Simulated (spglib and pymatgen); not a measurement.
Space group P6₃/mmc (No. 194); a = b = 3.335 Å, c = 5.509 Å, α = β = 90.00°, γ = 120.00°

```csv
atom,site,symmetry,x,y,z
In,2c,-6m2,0.3333,0.6667,0.2500
```

Question: Expand the sites to the full conventional cell.

Answer: 2 atoms, in fractional coordinates:

| atom | x | y | z |
|---|---|---|---|
| In | 0.3333 | 0.6667 | 0.2500 |
| In | 0.6667 | 0.3333 | 0.7500 |

Structure: Materials Project mp-973111, relaxed with DFT. (spglib and pymatgen; tolerance 0.01 Å.)
